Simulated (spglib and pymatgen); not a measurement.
## Gd₂Cl₃ in C2/m

```cif
data_Cl12Gd8
_chemical_formula_sum 'Gd8 Cl12'
_space_group_name_H-M_alt 'C2/m'
_space_group_IT_number 12
_space_group_name_Hall '-C 2y'
_cell_length_a 15.51302
_cell_length_b 3.91386
_cell_length_c 10.26214
_cell_angle_alpha 90.000
_cell_angle_beta 118.509
_cell_angle_gamma 90.000
loop_
_atom_site_label
_atom_site_type_symbol
_atom_site_symmetry_multiplicity
_atom_site_Wyckoff_symbol
_atom_site_fract_x
_atom_site_fract_y
_atom_site_fract_z
_atom_site_occupancy
Gd1 Gd 4 i 0.36194 0.00000 0.20861 1
Gd2 Gd 4 i 0.09312 0.00000 0.45327 1
Cl1 Cl 4 i 0.04609 0.50000 0.23660 1
Cl2 Cl 4 i 0.15901 0.00000 0.00608 1
Cl3 Cl 4 i 0.26720 0.00000 0.37946 1
```

Problem. Describe the stacking of atomic layers parallel to (110) and the surface mesh of an ideal cut.

Solution. Surface mesh 8.000 Å × 9.660 Å, angle 109.7°, area 72.77 Å². The stacking repeats (up to a lateral shift) every 3.762 Å. Layers (atoms within 0.1 Å grouped), per mesh:

```
layer  height (Å)  atoms  gap to next (Å)
-----  ----------  -----  ---------------
1            0.00     Gd             0.25
2            0.25     Cl             0.41
3            0.65     Cl             0.36
4            1.01     Gd             0.35
5            1.36     Cl             0.35
6            1.70     Cl             0.35
7            2.05     Gd             0.36
8            2.41     Cl             0.41
9            2.81     Cl             0.25
10           3.06     Gd             0.70
```

Coordinates from mp-1078829 of the Materials Project (computed, not measured). Analysis: spglib and pymatgen, 0.01 Å.
